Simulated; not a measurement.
C2H6Al2Br4, singlet, at a GFN2-xTB geometry (such geometries of metal compounds can be far from the true shape); B3LYP/3-21G.

Here is a job for the program.
Input for the program:
```yaml
crystal:
  periodic: [false, false, false]
  atoms:
    - {symbol: Al, position_ang: [1.27850792, -0.00224557, -0.01750719]}
    - {symbol: Al, position_ang: [-1.28033339, 0.00212614, 0.07109735]}
    - {symbol: C, position_ang: [-0.00008614, 1.78419474, -0.02789524]}
    - {symbol: H, position_ang: [0.87773782, 2.28582649, 0.42987077]}
    - {symbol: H, position_ang: [-0.84316632, 2.28607230, 0.49095091]}
    - {symbol: H, position_ang: [-0.03672415, 2.16024312, -1.06329595]}
    - {symbol: Br, position_ang: [2.47852280, -0.00103368, 1.88352487]}
    - {symbol: Br, position_ang: [2.24117416, -0.00206595, -2.04753026]}
    - {symbol: C, position_ang: [-0.00806827, -1.78449920, -0.02022255]}
    - {symbol: H, position_ang: [-0.88134148, -2.27802644, 0.45638156]}
    - {symbol: H, position_ang: [0.84042590, -2.28972051, 0.48478620]}
    - {symbol: H, position_ang: [0.00118816, -2.16567511, -1.05435175]}
    - {symbol: Br, position_ang: [-2.34405030, 0.00780940, 2.05132610]}
    - {symbol: Br, position_ang: [-2.37237413, -0.00457666, -1.89167234]}
basis:
  gaussian:
    orbitals: 3-21G.json
hamiltonian:
  xc: b3lyp
```
The basis file holds 3-21G in the JSON format of the Basis Set Exchange.

Output, abridged:

```
Functional definition: B3LYP
1422 factors; integrals over basis functions are off by at most 9.7e-4 eV
mean field evaluation 1: about -294123.4350 eV, gradient 5.3e1 eV
mean field evaluation 2: about -294122.0305 eV, gradient 5.5e1 eV
mean field evaluation 4: about -294130.0657 eV, gradient 1.7e0 eV
mean field evaluation 8: about -294130.1236 eV, gradient 2.8e-2 eV
mean field -294130.12359696 eV, -10809.0826736299 hartree, gradient 4.1e-5 eV, S^2 0.000000; 0 other end points of the search recorded, 0 dependent functions left out
reference -294130.12391622 eV, -10809.0826853625 hartree; 92, 92 occupied and 56, 56 virtual orbitals, 1422 factors
Total energy: -294130.12391622 eV, -10809.0826853625 hartree
```
